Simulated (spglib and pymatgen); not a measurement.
```cif
data_Ga4O24Sb4Sr8
_chemical_formula_sum 'Sr8 Ga4 Sb4 O24'
_space_group_name_H-M_alt 'Fm-3m'
_space_group_IT_number 225
_space_group_name_Hall '-F 4 2 3'
_cell_length_a 7.97744
_cell_length_b 7.97744
_cell_length_c 7.97744
_cell_angle_alpha 90.000
_cell_angle_beta 90.000
_cell_angle_gamma 90.000
loop_
_atom_site_label
_atom_site_type_symbol
_atom_site_symmetry_multiplicity
_atom_site_Wyckoff_symbol
_atom_site_fract_x
_atom_site_fract_y
_atom_site_fract_z
_atom_site_occupancy
Sr1 Sr 8 c 0.25000 0.25000 0.25000 1
Ga1 Ga 4 a 0.00000 0.00000 0.00000 1
Sb1 Sb 4 b 0.50000 0.50000 0.50000 1
O1 O 24 e 0.00000 0.00000 0.25011 1
```

Task: What layers does a cut along (111) meet, and what is the surface unit cell?

Result: Surface mesh 5.641 Å × 5.641 Å, angle 120.0°, area 27.56 Å². The stacking repeats (up to a lateral shift) every 4.606 Å. Layers (atoms within 0.1 Å grouped), per mesh:

| layer | height (Å) | atoms | formal charge | gap to next (Å) |
|---|---|---|---|---|
| 1 | 0.00 | Ga | +3 | 1.15 |
| 2 | 1.15 | Sr O3 | -4 | 1.15 |
| 3 | 2.30 | Sb | +5 | 1.15 |
| 4 | 3.45 | O3 Sr | -4 | 1.15 |

With formal charges Sr +2, Ga +3, Sb +5, O -2: every repeat unit of whole layers carries a dipole, Tasker type III (polar); the ideal cut needs charge compensation.

Coordinates from mp-6065 of the Materials Project (computed, not measured). Worked out with spglib and pymatgen to 0.01 Å.
